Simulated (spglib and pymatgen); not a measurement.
Simulated powder pattern, Cu Kα1, λ = 1.54056 Å (kinematic, ideal powder, no thermal factors, no anomalous dispersion; the 14 strongest lines at most, above 1 %, up to 2θ = 90°):

| 2θ (°) | I/Imax (%) |
|---|---|
| 25.88 | 61 |
| 35.14 | 25 |
| 35.69 | 19 |
| 36.57 | 30 |
| 38.63 | 22 |
| 39.29 | 27 |
| 39.78 | 100 |
| 50.01 | 9.8 |
| 50.42 | 18 |
| 51.62 | 16 |
| 63.53 | 8.8 |
| 66.18 | 20 |
| 75.59 | 10 |
| 75.91 | 12 |

**Question.** Which structure gives this pattern?
A) Ti5SiSb2, I4/mcm (No. 140), a = b = 10.4152 Å, c = 5.1031 Å, α = β = γ = 90.00°
B) TiGeSb, P4/nmm, origin choice 1 (No. 129), a = b = 3.6999 Å, c = 8.2551 Å, α = β = γ = 90.00°
C) Ti5MnSb2, I4/mcm (No. 140), a = b = 10.4739 Å, c = 5.1696 Å, α = β = γ = 90.00°
D) TiSnSb, Fddd, origin choice 1 (No. 70), a = 5.4834 Å, b = 9.8103 Å, c = 19.4929 Å, α = β = γ = 90.00°

**Answer.** A, Ti5SiSb2, I4/mcm (No. 140), a = b = 10.4152 Å, c = 5.1031 Å, α = β = γ = 90.00°

Other candidates: TiSnSb, DFT-relaxed, Materials Project mp-7126; Ti5MnSb2, DFT-relaxed, Materials Project mp-1208261; TiGeSb, DFT-relaxed, Materials Project mp-1076973.

Coordinates from mp-1208204 of the Materials Project (computed, not measured). (spglib and pymatgen; tolerance 0.01 Å.)
